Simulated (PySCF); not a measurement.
Gas-phase reaction: BCl₃.NH₃ = BCl₂NH₂ + HCl

Method: PySCF energies (xtb for GFN2) plus ideal-gas RRHO corrections (1 bar). † marks an energy on the PBE0/def2-TZVP geometry and frequencies; other levels use their own. MP2 and CCSD(T) freeze the core. 6-31G* has spherical d functions here. All species are closed-shell singlets. Adducts (BCl₃.NH₃) have no counterpoise correction, and HF, PBE, BLYP, B3LYP and PBE0 lack dispersion. BCl₃.NH₃, BCl₂NH₂: computed as isolated molecules; such fragments, hydroxides, amides, oligomers or adducts are transient or little studied in the gas. MP2 isn't extrapolated to the basis-set limit; its ΔH°(298 K) is 58.1 kJ in def2-SVP and 54.1 kJ in def2-TZVPP. CCSD(T) isn't extrapolated to the basis-set limit; its ΔH°(298 K) is 48.7 kJ in def2-SVP and 42.7 kJ in def2-TZVPP. The harmonic model lacks anharmonicity and excited electronic states, which grow with temperature; levels with a mode under 35 cm⁻¹ are left out. Internal rotation in BCl₃.NH₃, BCl₂NH₂ is treated as a harmonic vibration of one conformer, which makes the entropy rough.

```tsv
level	ΔE electronic, kJ	ΔH°(298 K), kJ	ΔS°(298 K), J/K	ΔG°(600 K), kJ
BLYP/def2-TZVP†	23	7	150	-83
CCSD(T)/def2-SVP†	65	49	150	-41
CCSD(T)/def2-TZVPP†	59	43	150	-47
GFN2-xTB	22	8	137	-74
HF/6-31G*	48	29	152	-63
MP2/def2-SVP†	75	58	150	-32
r2SCAN/def2-TZVP†	62	46	150	-44
LDA/def2-TZVP†	93	76	150	-14
```
ΔH° is lowest at BLYP/def2-TZVP† and highest at LDA/def2-TZVP†. No reference value is set beside these.
